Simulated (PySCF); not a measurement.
Gas-phase reaction: GaF₃ + 2 GaCl₃ → 6 Cl + 3 GaF

Method: PySCF energies plus ideal-gas RRHO corrections (1 bar). † marks an energy on the PBE0/def2-TZVP geometry and frequencies; other levels use their own. MP2 and CCSD(T) freeze the core. 6-31G* has spherical d functions here. Open shells (unrestricted): Cl (multiplicity 2, electronic degeneracy 6); the rest are closed-shell singlets. Spin-orbit splitting is ignored; it lowers the true energy and changes the entropy of Cl. Ga: all electrons, no relativistic terms. MP2 isn't extrapolated to the basis-set limit; its ΔH°(298 K) is 1851.8 kJ in def2-SVP and 1946.0 kJ in def2-TZVPP. CCSD(T) isn't extrapolated to the basis-set limit; its ΔH°(298 K) is 1727.9 kJ in def2-SVP and 1808.8 kJ in def2-TZVPP. The harmonic model lacks anharmonicity and excited electronic states, which grow with temperature; levels with a mode under 35 cm⁻¹ are left out.

ΔH° and ΔS° at 298 K: CCSD(T)/def2-SVP† 1728 kJ, 749 J/K; HF/6-31G* 1324 kJ, 754 J/K; MP2/def2-SVP† 1852 kJ, 749 J/K; MP2/def2-TZVPP† 1946 kJ, 749 J/K; PBE/def2-SVP 1831 kJ, 743 J/K.

Problem. With the heat capacities included, give log10 K (1 bar) at 500, 800, 1200, 1600, 2000 K from CCSD(T)/def2-SVP†, HF/6-31G*, MP2/def2-SVP†, MP2/def2-TZVPP†, PBE/def2-SVP.

Solution. 
```
T (K)  CCSD(T)/def2-SVP†  HF/6-31G*  MP2/def2-SVP†  MP2/def2-TZVPP†  PBE/def2-SVP
-----  -----------------  ---------  -------------  ---------------  ------------
500               -141.4      -98.9         -154.3           -164.2        -152.5
800                -73.7      -47.0          -81.8            -87.9         -80.7
1200               -36.2      -18.3          -41.6            -45.6         -41.0
1600               -17.4       -4.0          -21.5            -24.6         -21.1
2000                -6.2        4.6           -9.5            -11.9          -9.3
```
